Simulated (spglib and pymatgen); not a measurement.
# Co₃H: a form to analyse

```cif
data_H2Co6
_chemical_formula_sum 'Co6 H2'
_space_group_name_H-M_alt 'P63/mmc'
_space_group_IT_number 194
_space_group_name_Hall '-P 6c 2c'
_cell_length_a 2.51669
_cell_length_b 2.51669
_cell_length_c 12.10916
_cell_angle_alpha 90.000
_cell_angle_beta 90.000
_cell_angle_gamma 120.000
loop_
_atom_site_label
_atom_site_type_symbol
_atom_site_symmetry_multiplicity
_atom_site_Wyckoff_symbol
_atom_site_fract_x
_atom_site_fract_y
_atom_site_fract_z
_atom_site_occupancy
Co1 Co 4 f 0.33333 0.66667 0.08889 1
Co2 Co 2 d 0.66667 0.33333 0.25000 1
H1 H 2 a 0.00000 0.00000 0.00000 1
```

Which lines does a powder of this crystal give with neutron radiation (λ = 1.5401 Å)?

Simulated powder pattern, neutron, λ = 1.5401 Å (kinematic, ideal powder, no thermal factors, coherent scattering alone; the 30 strongest lines at most, above 1 %, up to 2θ = 90°):

```csv
2θ (°),d (Å),I/Imax (%),hkl
14.61,6.055,60,(0002)
29.47,3.027,18,(0004)
41.38,2.180,85,(1 0 -1 0)
44.11,2.051,35,(1 0 -1 2)
44.86,2.018,54,(0006)
47.35,1.918,100,(1 0 -1 3)
51.62,1.769,25,(1 0 -1 4)
61.16,1.514,1.6,(0008)
75.46,1.258,8.4,(1 1 -2 0)
76.54,1.243,23,(1 0 -1 8)
77.37,1.232,19,(1 1 -2 2)
78.98,1.211,1.1,(0 0 0 10)
83.01,1.162,20,(1 1 -2 4)
84.54,1.145,42,(1 0 -1 9)
89.92,1.090,28,(2 0 -2 0)
```

Structure: Materials Project mp-1025425, relaxed with DFT. Worked out with spglib and pymatgen to 0.01 Å.
